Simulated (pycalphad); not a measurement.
All values are pycalphad results on the COST 507 light-alloy database (1999) (1 atm), not direct measurements. The data set is of 1999 and partly superseded. Amounts are mole fractions of atoms.

Task: Give the equilibrium state of Al-0.1W (at.%) at 750 K.

Result: fcc, fraction 0.988, with 0.01 W at.%; AL12W, fraction 0.012, with 7.7 W at.%.

Task: Give the equilibrium state of Al-0.1W (at.%) at 1050 K.

Result: liquid, fraction 0.999, with 0.08 W at.%; AL5W, fraction 0.001, with 16.7 W at.%.

Database names, with the compositions (at.%) that they take in these runs: AL5W: Al 83 W 17; AL12W: Al 92 W 8.
